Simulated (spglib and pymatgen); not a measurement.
# Ti3Al5 in Pmmm

Space group Pmmm (No. 47); a = 3.901 Å, b = 4.014 Å, c = 8.083 Å, α = β = γ = 90.00°

```
atom  site  symmetry       x       y       z
----  ----  --------  ------  ------  ------
Ti      2r       mm2  0.0000  0.5000  0.2651
Ti      1f       mmm  0.5000  0.5000  0.0000
Al      1a       mmm  0.0000  0.0000  0.0000
Al      1c       mmm  0.0000  0.0000  0.5000
Al      1h       mmm  0.5000  0.5000  0.5000
Al      2s       mm2  0.5000  0.0000  0.2422
```

Question: List all atoms of the conventional cell.

Answer: 8 atoms, in fractional coordinates:

```csv
atom,x,y,z
Ti,0.0000,0.5000,0.2651
Ti,0.0000,0.5000,0.7349
Ti,0.5000,0.5000,0.0000
Al,0.0000,0.0000,0.0000
Al,0.0000,0.0000,0.5000
Al,0.5000,0.5000,0.5000
Al,0.5000,0.0000,0.2422
Al,0.5000,0.0000,0.7578
```

Structure: Materials Project mp-1217092, relaxed with DFT. By spglib and pymatgen, symprec 0.01 Å.
